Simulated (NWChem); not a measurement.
Molecule: C$_{2}$H$_{6}$O$_{2}$Si; SMILES O=CCO[SiH3]

```xyz
11

O     -0.7619     2.3931     0.0000
C      0.3715     2.0106     0.0000
C      0.8000     0.5647     0.0000
O     -0.2853    -0.2924     0.0000
Si    -0.1959    -1.9581     0.0000
H      1.2407     2.7239     0.0000
H      1.4600     0.4282     0.8848
H      1.4600     0.4282    -0.8848
H     -1.5958    -2.4541     0.0000
H      0.5337    -2.4427     1.2138
H      0.5337    -2.4427    -1.2138
```
Atoms are numbered in this order, from 1.

Program: NWChem. Pople sets run with spherical d functions. Geometry: optimised at PBE0/def2-SVP. GIAO values for the isolated, static molecule; σ is the absolute isotropic shielding, δ = σ(reference) − σ with the isolated reference molecule computed at the same levels (13C: tetramethylsilane, 1H: tetramethylsilane, 17O: water, 29Si: tetramethylsilane).

For level Hartree-Fock/6-31G*:

```
Item                     Result
-----------------------  ------
δ O1 (ppm)                626.0
δ C2 (ppm)                183.0
δ C3 (ppm)                 63.4
δ O4 (ppm)                -25.7
δ Si5 (ppm)               -20.0
δ H6 (ppm)                 9.14
δ H9 (rotor mean) (ppm)    4.82
```

Q: What are these values for level LDA (Slater exchange, VWN5)/pcSseg-1?

A: 
- δ O1 (ppm): 709.5
- δ C2 (ppm): 205.0
- δ C3 (ppm): 82.0
- δ O4 (ppm): 21.1
- δ Si5 (ppm): -24.6
- δ H6 (ppm): 9.81
- δ H9 (rotor mean) (ppm): 5.27
